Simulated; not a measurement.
A user runs the unnamed code on Ba2HfO4 (I4/mmm, 7 atoms in the cell) and asks whether the run is sound. The aim is a self-consistent single point with DFT, PBEsol, plane waves, default PAW files made with PBE.

Cell that was meant: a = 7.8573 Å, b = 7.8573 Å, c = 7.8573 Å, α = 149.30°, β = 149.30°, γ = 43.97°.

Part of the input:

Input for the unnamed code:
```yaml
  xc: pbesol
  pseudopotentials: { kind: paw }
scf:
  occupations: { method: fermi_dirac, width: 1.0 }
output:
  forces: true
  eigenvalues: true
```

The program printed (abridged):

```
WARN basis.ecutwfc = 420 eV, the default
WARN dft: RAYON_NUM_THREADS=1 ignored (pool sized by the plan → 1); use --threads N
   [... lines left out ...]
PAW frozen core: O, regenerated for the run's functional, and the local potential with it
Initial density: superposition of atomic densities (neutral atoms: chi_scale 0, normalization atom), corrected by the library's trained network
Initial wavefunctions: pseudopotential atomic-orbital guess
Eigensolver: davidson
Functional: x = pbesol(κ = 0.804, μ = 0.12345679012345678), c = pbesol(β = 0.046)
SCF iter   1: F=—  HF=-29579.281489 eV  |F-HF|=—  |Δ(HF+E_count)|=         —  Δρ=4.55e-2  dr2=5.83e0  ethr=1.77e-3  ⟨swp⟩=9.6  Hψ=10159  notcnv=0
all-band conjugate gradients solve this SCF's bands
preconditioner: auto → LDOS
SCF iter   2: F=—  HF=-29578.629580 eV  |F-HF|=—  |Δ(HF+E_count)|=   6.52e-1  Δρ=1.92e-2  dr2=3.36e-1  ethr=1.77e-3  ⟨swp⟩=2.0  Hψ=2961  notcnv=0
   [... lines left out ...]
SCF iter   6: F=—  HF=-29578.546715 eV  |F-HF|=—  |Δ(HF+E_count)|=   6.83e-5  Δρ=9.54e-5  dr2=6.39e-6  ethr=6.70e-7  ⟨swp⟩=2.1  Hψ=2954  notcnv=0
SCF iter   7: F=—  HF=-29578.546705 eV  |F-HF|=—  |Δ(HF+E_count)|=   9.82e-6  Δρ=2.20e-5  dr2=4.36e-7  ethr=9.13e-9  ⟨swp⟩=2.8  Hψ=4118  notcnv=0
SCF iter   8: F=-29578.546706 eV  HF=-29578.546706 eV  |F-HF|=4.99e-9  |Δ(HF+E_count)|=   1.04e-7  Δρ=3.36e-6  dr2=8.30e-9  ethr=1.43e-10  ⟨swp⟩=6.7  Hψ=6301  notcnv=0
SCF 1 converged in 8 iterations: F = -29578.546706 eV  dr2 = 8.30e-9
Free energy (F): -29578.546706 eV
Internal energy: -29571.989328 eV  (E = F + TS)
E sigma→0 (E₀):  -29575.268017 eV
Entropy (-TS):   -6.557378 eV (-936.768 meV/atom)
Fermi energy:    10.943163 eV
--- Forces (eV/Å), atoms counted from 1 ---
  atom   1  Hf     0.00000000     0.00000000     0.00000000
  atom   2  Ba    -0.00000000    -0.00000000    -1.24978399
  atom   3  Ba     0.00000000    -0.00000000     1.24978399
  atom   4  O     -0.00000000     0.00000000     0.00000000
  atom   5  O      0.00000000     0.00000000     0.00000000
  atom   6  O      0.00000000     0.00000000    -1.86010891
  atom   7  O      0.00000000     0.00000000     1.86010891
--- Stress (GPa, compression-positive) ---
       -1.901418       0.000000       0.000000
        0.000000      -1.901418       0.000000
       -0.000000      -0.000000     -10.044816
  P = ⅓ Tr σ = -4.6159 GPa (-46.159 kbar)
  The stress holds the Pulay correction. Without it, at fixed plane waves, as pw.x and ABINIT print it: P = -5.0424 GPa
```

Task: Is anything amiss in this input, and did it matter?

Result: The run is not sound. The fault is a smearing width that is far too large. A width of many tenths of an electronvolt moves electrons far across the Fermi level or the gap, and the free energy and its derivatives carry a large smearing term. To fix it, use a width small against the gap or band features. The run converged in 8 iterations without an error; against the sound input the free energy drops by 307 meV/atom, the pressure goes from -9.60 to -4.62 GPa and the largest force goes from 2.925 to 1.860 eV/Å.

The sound input it was made from differs as follows (other fixes are possible):
```diff
-  occupations: { method: fermi_dirac, width: 1.0 }
+  occupations: { method: fermi_dirac, width: 0.1 }
```

With that input, the run converged in 8 iterations: free energy E − TS (on the zero of these files) -29576.3956 eV; gap on the k-point mesh 1.89 eV; pressure -9.60 GPa; largest force (vector length) 2.925 eV/Å (DFT, PBEsol, plane waves, default PAW files made with PBE).

On the sound input: the starting cell was generated: these elements placed on a structure prototype, without a prior relaxation; it need not be a known phase or ordering of this composition. Spin-orbit coupling is off. With a pressure of about -10 GPa the cell is away from its equilibrium volume at this level. Forces in this geometry exceed 1 eV/Å. The unnamed code's pressure includes its estimate of the finite-basis (Pulay) stress.
